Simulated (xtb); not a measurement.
xtb 6.7.1, GFN2-xTB: Mo(Cp)2(H)2 ([MoH2+2].c1cc[cH-]c1.c1cc[cH-]c1), 23 atoms. The geometry is a generated start, not checked to be a minimum at this level.

```
Quantity                                                                                                       Result
------------------------  -------------------------------------------------------------------------------------------
method                                                                                                       GFN2-xTB
--acc                                                                                                     1 (default)
--etemp (K)                                                                                             300 (default)
detailed input (--input)  none: ANC optimiser, Lindh (1995) Hessian, microcycle=20, maxdispl=1.0, hlow=0.01 (default)
basis functions                                                                                                    62
valence electrons                                                                                                  58
```

```xyz
23

Mo    -0.0345    -0.2694    -0.4640
C      1.9180    -0.9940     0.4222
C      1.1578    -2.1486     0.0337
C      0.0255    -2.2368     0.9014
C      0.0473    -1.1406     1.7580
C      1.2033    -0.3690     1.4654
H      2.9345    -0.7838     0.1246
H      1.5351    -2.9697    -0.5702
H     -0.6766    -3.0594     0.9298
H     -0.6459    -0.9530     2.5663
H      1.5810     0.4411     2.0764
C     -1.7398     1.1445     0.0856
C     -1.7342     1.1939    -1.3260
C     -0.4929     1.7183    -1.7509
C      0.2900     2.0042    -0.6119
C     -0.4887     1.6611     0.5324
H     -2.6070     0.9545     0.7009
H     -2.5787     0.9882    -1.9738
H     -0.2412     1.9691    -2.7748
H      1.2125     2.5653    -0.6120
H     -0.2861     1.9887     1.5463
H     -1.0551    -1.2239    -1.2036
H      0.6757    -0.4808    -1.8559
```

Charge 0 and multiplicity 1 are set for this test and not shown to be the ground state.

The structure is relaxed from this start with --opt LEVEL for the levels crude, sloppy, loose, lax, normal, tight, vtight, extreme, once each. Up to the end of the extreme run atoms move by at most 0.30 Å along an axis.

What is the loosest level that ends within 5 meV of the extreme run, and how many cycles does it take?

normal: 18 cycles against 44, ending 0.51 meV above.

```json
[
 {"level": "crude", "cycles": "1", "energy above the extreme run (meV)": "7.0", "gradient norm (eV/Å)": "0.065"},
 {"level": "sloppy", "cycles": "1", "energy above the extreme run (meV)": "7.0", "gradient norm (eV/Å)": "0.065"},
 {"level": "loose", "cycles": "1", "energy above the extreme run (meV)": "7.0", "gradient norm (eV/Å)": "0.065"},
 {"level": "lax", "cycles": "1", "energy above the extreme run (meV)": "7.0", "gradient norm (eV/Å)": "0.065"},
 {"level": "normal", "cycles": "18", "energy above the extreme run (meV)": "0.51", "gradient norm (eV/Å)": "0.029"},
 {"level": "tight", "cycles": "20", "energy above the extreme run (meV)": "0.48", "gradient norm (eV/Å)": "0.027"},
 {"level": "vtight", "cycles": "44", "energy above the extreme run (meV)": "under 0.01", "gradient norm (eV/Å)": "0.0022"},
 {"level": "extreme", "cycles": "44", "energy above the extreme run (meV)": "—", "gradient norm (eV/Å)": "0.0022"}
]
```
